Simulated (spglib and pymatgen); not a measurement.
Space group P6/mmm (No. 191); a = 5.412 Å, b = 5.412 Å, c = 8.938 Å, α = 90.00°, β = 90.00°, γ = 120.00°

```csv
atom,site,symmetry,x,y,z
Lu,1a,6/mmm,0.0000,0.0000,0.0000
Fe,6i,2mm,0.5000,0.5000,0.2447
Sn,2c,-6m2,0.3333,0.6667,0.0000
Sn,2d,-6m2,0.3333,0.6667,0.5000
Sn,2e,6mm,0.0000,0.0000,0.3364
```

The cell is strained by -2 % along [110]; perpendicular directions and fractional coordinates are kept.

Give the symmetry of the changed crystal and its independent sites.

Orthorhombic, point group mmm (order 8, from 24), Pearson symbol oS26. Geometry alone; nothing is said of energy. Sites in one of the equivalent settings:

Space group Cmmm (No. 65); a = 5.3042 Å, b = 9.3747 Å, c = 8.9378 Å, α = β = γ = 90.00°

```csv
atom,site,symmetry,x,y,z
Lu,2a,mmm,0.0000,0.0000,0.0000
Fe,8m,..2,0.2500,0.2500,0.2447
Fe,4l,mm2,0.0000,0.5000,0.2447
Sn,4i,m2m,0.0000,0.3333,0.0000
Sn,4j,m2m,0.5000,0.1667,0.5000
Sn,4k,mm2,0.0000,0.0000,0.3364
```

The structure is the DFT-relaxed one (GGA, GGA+U or r2SCAN) of Materials Project entry mp-1104975. By spglib and pymatgen, symprec 0.01 Å.
